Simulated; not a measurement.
The structure below was handed to an optimiser as a first guess. Al(Me)3(OH2), multiplicity 3.

```xyz
16

Al     0.0934    -0.1336    -0.0734
C      1.1073     1.4271    -0.9427
H      1.8043     1.0056    -1.7261
H      1.7592     1.9632    -0.2425
H      0.5099     2.1365    -1.4438
C      1.0780    -1.1474     1.3536
H      1.4036    -0.4990     2.1471
H      1.9762    -1.5933     0.9420
H      0.4833    -1.8917     1.7909
C     -1.3459    -1.0478    -1.1236
H     -1.9656    -0.3970    -1.7569
H     -1.9935    -1.6519    -0.4890
H     -0.9084    -1.7676    -1.8830
O     -1.1069     0.9050     1.0242
H     -2.0645     0.9906     0.8758
H     -0.8304     1.7014     1.5476
```
Charge 0, spin multiplicity 3.

Method: PBE0/def2-TZVP, unrestricted.

After 132 energy evaluations the energy has fallen by 217.9 kJ/mol and it ends as a complex of C2H8AlO + CH3 (closest contact C2···H16 2.1 Å). Against the intended bonding: No longer counted as bonds: Al1–C2 (2.05 → 4.40 Å). The end point (C1): very flat minimum (lowest mode 18 cm⁻¹; its symmetry is not resolved).

Final geometry:
```xyz
16

Al    -1.0722    -0.6639     0.8637
C      0.6125     2.5054    -1.6781
H      1.6089     2.9094    -1.5595
H     -0.2432     3.1263    -1.4473
H      0.4688     1.5809    -2.2217
C      0.0003    -1.7996     2.0929
H      0.0701    -1.3893     3.1055
H      1.0224    -1.9613     1.7225
H     -0.4534    -2.7914     2.1907
C     -0.9286    -1.0647    -1.0803
H     -1.3762    -0.2954    -1.7176
H     -1.4583    -1.9970    -1.3050
H      0.1130    -1.2077    -1.3970
O      0.2091     0.9341     0.9695
H      1.0716     0.6760     1.3147
H      0.3553     1.4385     0.1473
```

At this level the state lies 335.8 kJ/mol above the end found at multiplicity 1. At the end point <S²> = 2.01. On the way the run lingered on a plateau 81.1 kJ/mol above its end. Which piece holds the spin is not read from the run. Distances between the pieces and their soft modes are only loosely converged. Bonds are judged by distance (1.2 times the sum of covalent radii, 1.32 for bridging hydrogen, 1.5 where pieces are held stiffly; atoms across a flat four-ring of two O, N, S or halogen bridges, and doubly bridged s-block atoms, are not joined).

The first relaxation and Hessian took very roughly 28 core-minutes.
